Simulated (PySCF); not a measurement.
Gas-phase reaction: vinylsilane + OH + C₃H₆ (cyclic) = (CH₃)₃SiOH + C₂H₃ (vinyl)

Energies from PySCF, thermal terms from the rigid-rotor harmonic-oscillator model, ideal gas at 1 bar. † marks an energy on the PBE0/def2-TZVP geometry and frequencies; other levels use their own. Open shells (unrestricted): OH (multiplicity 2), C₂H₃ (vinyl) (multiplicity 2); the rest are closed-shell singlets. Spin-orbit splitting is ignored; it lowers the true energy and changes the entropy of OH.

PBE0/def2-SVP† gives ΔH°(298 K) = -336 kJ.

Q: What do PBE/def2-SVP, PBE0/def2-TZVP, ωB97X-V/def2-TZVP† give?

A: PBE/def2-SVP: -344 kJ; PBE0/def2-TZVP: -356 kJ; ωB97X-V/def2-TZVP†: -356 kJ. For scale, ΔH°(298 K) is -336 kJ at this level, -369 kJ at ωB97M-V/def2-TZVP†, and runs from -413 to -272 kJ over the 13 levels computed.
